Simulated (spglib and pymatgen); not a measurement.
Cs$_{2}$KPdF$_{6}$: a form to analyse

This cell was written in a non-standard basis with a shifted origin.

```xyz
10
Lattice="2.3332 -0.4100 6.0491 1.5246 5.5812 3.2786 -6.0460 2.5898 -0.9808" Properties=species:S:1:pos:R:3 pbc="T T T"
Cs     2.2868     1.8682     6.3695
Cs     0.0261     5.9537     7.5184
F     -0.6424     3.2863     5.6258
F     -1.6582     3.4647     2.9922
F     -1.0576     6.0088     4.4517
F      1.0372     2.2231     3.3871
F      1.6379     4.7672     4.8466
F      2.9553     4.5357     8.2621
K     -3.7955     2.6202     1.7897
Pd    -0.0102     4.1159     3.9194
```

Determine the space group and list the independent atoms.

Tetragonal, point group 4/mmm, Pearson symbol tI20; the primitive cell holds 10 atoms. Sites, in one of the equivalent choices of origin:

Space group I4/mmm (No. 139); a = b = 6.4964 Å, c = 9.6171 Å, α = β = γ = 90.00°

```csv
atom,site,symmetry,x,y,z
K,2b,4/mmm,0.0000,0.0000,0.5000
Cs,4d,-4m2,0.0000,0.5000,0.2500
Pd,2a,4/mmm,0.0000,0.0000,0.0000
F,8h,m.2m,0.2177,0.2177,0.0000
F,4e,4mm,0.0000,0.0000,0.2317
```

Coordinates from mp-1205635 of the Materials Project (computed, not measured). Worked out with spglib and pymatgen to 0.01 Å.
